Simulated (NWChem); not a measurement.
Molecule: C$_{2}$H$_{3}$BFNO; SMILES CB(F)OC#N

```xyz
9

C      0.7163     2.1669     0.0011
B     -0.0171     0.8014     0.0001
F     -1.3296     0.6833     0.0000
O      0.7202    -0.3813    -0.0002
C      0.2049    -1.5614    -0.0001
N     -0.1912    -2.6506    -0.0001
H      0.4114     2.7518     0.8842
H      0.4056     2.7569    -0.8766
H      1.8089     2.0665    -0.0026
```
Atoms are numbered in this order, from 1.

Results from NWChem. Pople sets run with spherical d functions. STO-3G and 3-21G are far too small for this property and stand as cheap habits. Structure relaxed at the PBE0/def2-SVP level. GIAO values for the isolated, static molecule; σ is the absolute isotropic shielding, δ = σ(reference) − σ with the isolated reference molecule computed at the same levels (11B: boron trifluoride, 13C: tetramethylsilane, 19F: trichlorofluoromethane, 1H: tetramethylsilane, 15N: ammonia, 17O: water).

```json
[
 {"level": "Hartree-Fock/STO-3G", "δ C1 (ppm)": "(withheld)", "δ B2 (ppm)": "(withheld)", "δ F3 (ppm)": "(withheld)", "δ O4 (ppm)": "(withheld)", "δ C5 (ppm)": "(withheld)", "δ N6 (ppm)": "(withheld)", "δ H7 (rotor mean) (ppm)": "(withheld)"},
 {"level": "B3LYP/6-31G*", "δ C1 (ppm)": "-3.8", "δ B2 (ppm)": "19.5", "δ F3 (ppm)": "-57.3", "δ O4 (ppm)": "100.2", "δ C5 (ppm)": "93.4", "δ N6 (ppm)": "167.6", "δ H7 (rotor mean) (ppm)": "0.41"},
 {"level": "LDA (Slater exchange, VWN5)/pcSseg-1", "δ C1 (ppm)": "-5.0", "δ B2 (ppm)": "21.7", "δ F3 (ppm)": "-67.9", "δ O4 (ppm)": "154.1", "δ C5 (ppm)": "112.5", "δ N6 (ppm)": "221.6", "δ H7 (rotor mean) (ppm)": "0.54"}
]
```

Q: Some entries are withheld; supply them.

A: 
- Hartree-Fock/STO-3G, δ C1 (ppm): 5.2
- Hartree-Fock/STO-3G, δ B2 (ppm): 20.7
- Hartree-Fock/STO-3G, δ F3 (ppm): 30.2
- Hartree-Fock/STO-3G, δ O4 (ppm): 33.7
- Hartree-Fock/STO-3G, δ C5 (ppm): 97.7
- Hartree-Fock/STO-3G, δ N6 (ppm): 181.5
- Hartree-Fock/STO-3G, δ H7 (rotor mean) (ppm): 0.97
